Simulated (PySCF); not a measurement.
Gas-phase reaction: C3H7 (n-propyl) + 5 H ⇌ 3 CH4

Energies from PySCF, thermal terms from the rigid-rotor harmonic-oscillator model, ideal gas at 1 bar. 'Table' is the NASA 1993 thermochemical table (part measured, part estimated). † marks an energy on the PBE0/def2-TZVP geometry and frequencies; other levels use their own. MP2 and CCSD(T) freeze the core. 6-31G* has spherical d functions here. Open shells (unrestricted): C3H7 (n-propyl) (multiplicity 2), H (multiplicity 2); the rest are closed-shell singlets. B3LYP is the form with VWN-RPA correlation. No R ln 2 is added for the mirror-image form of C3H7 (n-propyl). MP2 isn't extrapolated to the basis-set limit; its ΔH°(298 K) is -1301.4 kJ in def2-SVP and -1354.3 kJ in def2-TZVPP. CCSD(T) isn't extrapolated to the basis-set limit. The harmonic model lacks anharmonicity and excited electronic states, which grow with temperature; levels with a mode under 35 cm⁻¹ are left out. Internal rotation in C3H7 (n-propyl) is treated as a harmonic vibration of one conformer, which makes the entropy rough. The table's entry may be an old estimate for C3H7 (n-propyl) (not checked at source).

```csv
level,"ΔH°(298 K), kJ",minus table,"ΔG°(1000 K), kJ"
table,-1414.3,-,-1075.7
B3LYP/6-31G*,-1422.3,-8.0,-1082.8
B3LYP/def2-TZVP†,-1421.8,-7.5,-1081.5
CCSD(T)/def2-SVP†,-1351.7,62.6,-1011.4
MP2/def2-SVP†,-1301.4,112.9,-961.1
PBE0/def2-SVP†,-1340.7,73.6,-1000.4
ωB97X-V/def2-TZVP†,-1392.2,22.1,-1051.9
```
